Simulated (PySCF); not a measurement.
Gas-phase reaction: 2 BH + F₂ + 2 H ⇌ 2 BH₂F

Method: PySCF energies (xtb for GFN2) plus ideal-gas RRHO corrections (1 bar). † marks an energy on the PBE0/def2-TZVP geometry and frequencies; other levels use their own. 6-31G* has spherical d functions here. Open shells (unrestricted): H (multiplicity 2); the rest are closed-shell singlets. GFN2 has no spin-polarisation term. BH₂F: computed as isolated molecules; such fragments, hydroxides, amides, oligomers or adducts are transient or little studied in the gas. The harmonic model lacks anharmonicity and excited electronic states, which grow with temperature; levels with a mode under 35 cm⁻¹ are left out.

ΔH° and ΔS° at 298 K: GFN2-xTB -2082 kJ, -329 J/K; HF/6-31G* -1856 kJ, -330 J/K; PBE0/def2-TZVP -1971 kJ, -330 J/K; r2SCAN/def2-TZVP† -1997 kJ, -330 J/K; LDA/def2-TZVP† -2086 kJ, -330 J/K.

With the heat capacities included, give log10 K (1 bar) at 500, 600, 800, 1800, 2000 K from GFN2-xTB, HF/6-31G*, PBE0/def2-TZVP, r2SCAN/def2-TZVP†, LDA/def2-TZVP†.


```tsv
T (K)	GFN2-xTB	HF/6-31G*	PBE0/def2-TZVP	r2SCAN/def2-TZVP†	LDA/def2-TZVP†
500	200.1	176.4	188.3	191.1	200.4
600	163.6	143.9	153.8	156.1	163.9
800	118.0	103.1	110.6	112.3	118.2
1800	41.8	34.9	38.4	39.1	41.7
2000	35.7	29.5	32.6	33.3	35.6
```
